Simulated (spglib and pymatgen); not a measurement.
Simulated powder pattern, Cu Kα, λ = 1.54184 Å (kinematic, ideal powder, no thermal factors, no anomalous dispersion; the 14 strongest lines at most, above 1 %, up to 2θ = 90°):

```csv
2θ (°),I/Imax (%)
30.26,21
36.91,49
37.00,100
37.66,30
37.71,18
41.10,14
41.31,14
41.46,86
41.70,42
56.89,15
57.25,15
72.59,16
72.75,16
73.03,16
```

To which candidate does the pattern belong?
A. Sm2Ga2Co5, R-3m, hexagonal axes (No. 166), a = b = 5.2485 Å, c = 34.9493 Å, α = β = 90.00°, γ = 120.00°
B. Sm2Ge5Rh3, C2/c (No. 15), a = 11.6308 Å, b = 12.1849 Å, c = 5.9884 Å, α = γ = 90.00°, β = 119.44°
C. Sm6GaCo2, Immm (No. 71), a = 9.4262 Å, b = 9.7879 Å, c = 10.0275 Å, α = β = γ = 90.00°
D. Sm2(Ga3Rh)3, Cmcm (No. 63), a = 12.9963 Å, b = 7.5576 Å, c = 9.5530 Å, α = β = γ = 90.00°

D, Sm2(Ga3Rh)3, Cmcm (No. 63), a = 12.9963 Å, b = 7.5576 Å, c = 9.5530 Å, α = β = γ = 90.00°

Other candidates: Sm2Ga2Co5, DFT-relaxed, Materials Project mp-1188855; Sm2Ge5Rh3, DFT-relaxed, Materials Project mp-1190112; Sm6GaCo2, DFT-relaxed, Materials Project mp-1005689.

Structure: Materials Project mp-1208948, relaxed with DFT. (spglib and pymatgen; tolerance 0.01 Å.)
